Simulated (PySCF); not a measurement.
Gas-phase reaction: Al + CH₃ ⇌ AlCH₃

Method: PySCF energies (xtb for GFN2) plus ideal-gas RRHO corrections (1 bar). † marks an energy on the PBE0/def2-TZVP geometry and frequencies; other levels use their own. CCSD(T) freezes the core. Open shells (unrestricted): Al (multiplicity 2, electronic degeneracy 6), CH₃ (multiplicity 2); the rest are closed-shell singlets. GFN2 has no spin-polarisation term. Spin-orbit splitting is ignored; it lowers the true energy and changes the entropy of Al. AlCH₃: computed as isolated molecules; such fragments, hydroxides, amides, oligomers or adducts are transient or little studied in the gas. CCSD(T) isn't extrapolated to the basis-set limit; its ΔH°(298 K) is -282.1 kJ in def2-SVP and -290.2 kJ in def2-TZVPP. The harmonic model lacks anharmonicity and excited electronic states, which grow with temperature; levels with a mode under 35 cm⁻¹ are left out.

ΔH° and ΔS° at 298 K: CCSD(T)/def2-SVP† -282 kJ, -119 J/K; CCSD(T)/def2-TZVPP† -290 kJ, -119 J/K; GFN2-xTB -455 kJ, -117 J/K.

Problem. With the heat capacities included, give log10 K (1 bar) at 600, 800, 1200, 1400, 1800 K from CCSD(T)/def2-SVP†, CCSD(T)/def2-TZVPP†, GFN2-xTB.

Solution. 
```json
[
 {"T (K)": "600", "CCSD(T)/def2-SVP†": "18.3", "CCSD(T)/def2-TZVPP†": "19.0", "GFN2-xTB": "33.4"},
 {"T (K)": "800", "CCSD(T)/def2-SVP†": "12.1", "CCSD(T)/def2-TZVPP†": "12.6", "GFN2-xTB": "23.4"},
 {"T (K)": "1200", "CCSD(T)/def2-SVP†": "5.9", "CCSD(T)/def2-TZVPP†": "6.3", "GFN2-xTB": "13.5"},
 {"T (K)": "1400", "CCSD(T)/def2-SVP†": "4.2", "CCSD(T)/def2-TZVPP†": "4.5", "GFN2-xTB": "10.7"},
 {"T (K)": "1800", "CCSD(T)/def2-SVP†": "1.8", "CCSD(T)/def2-TZVPP†": "2.1", "GFN2-xTB": "6.9"}
]
```
